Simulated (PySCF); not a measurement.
Method: PBE-D3(BJ)/def2-TZVP // TPSS-D3(BJ)/def2-SVP run with PySCF 2.14.0. All species are isolated molecules in the gas phase. 

Reference species: [Ti(Br)(H)3] (neutral, multiplicity 1).

* **HOMO**: -7.50 eV
* **LUMO**: -4.35 eV
* **dipole moment**: 0.30 D

Changed species: [Ti(Br)3(H)] (1 of 4 Br replaced by H; the reference has 3 of 4 Br replaced by H).

Task: What does the change do to the HOMO, LUMO and dipole moment?

Result: the HOMO decreases by 0.13 eV, to -7.63 eV; the LUMO decreases by 0.12 eV, to -4.47 eV; the dipole moment rises by 0.21 D, to 0.51 D.
